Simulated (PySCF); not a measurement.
Gas-phase reaction: SnH2 + C4H8 (cis-2-butene) + 2 H ⇌ Sn(CH3)4

Energies from PySCF (xtb for GFN2), thermal terms from the rigid-rotor harmonic-oscillator model, ideal gas at 1 bar. S°(298 K) at PBE0/def2-TZVP differs from the NASA 1993 table for C4H8 (cis-2-butene) (-6 J/mol/K); whether the harmonic model or the table's entry is off was not settled. † marks an energy on the PBE0/def2-TZVP geometry and frequencies; other levels use their own. Open shells (unrestricted): H (multiplicity 2); the rest are closed-shell singlets. GFN2 has no spin-polarisation term. B3LYP is the form with VWN-RPA correlation. Sn: scalar-relativistic def2 core potential, no spin-orbit coupling. SnH2: computed as isolated molecules; such fragments, hydroxides, amides, oligomers or adducts are transient or little studied in the gas. The harmonic model lacks anharmonicity and excited electronic states, which grow with temperature; levels with a mode under 35 cm⁻¹ are left out. Internal rotation in C4H8 (cis-2-butene), Sn(CH3)4 is treated as a harmonic vibration of one conformer, which makes the entropy rough.

ΔH° and ΔS° at 298 K: B3LYP/def2-TZVP† -637 kJ, -344 J/K; BLYP/def2-TZVP† -610 kJ, -344 J/K; GFN2-xTB -434 kJ, -341 J/K; HF/def2-TZVP† -522 kJ, -344 J/K.

**Question.** With the heat capacities included, give log10 K (1 bar) at 500, 800, 1000, 1200, 2000 K from B3LYP/def2-TZVP†, BLYP/def2-TZVP†, GFN2-xTB, HF/def2-TZVP†.

**Answer.** 
```
T (K)  B3LYP/def2-TZVP†  BLYP/def2-TZVP†  GFN2-xTB  HF/def2-TZVP†
-----  ----------------  ---------------  --------  -------------
500                48.6             45.8      27.5           36.6
800                23.7             21.9      10.4           16.2
1000               15.4             13.9       4.8            9.4
1200                9.8              8.6       1.0            4.8
2000               -1.2             -1.9      -6.5           -4.2
```
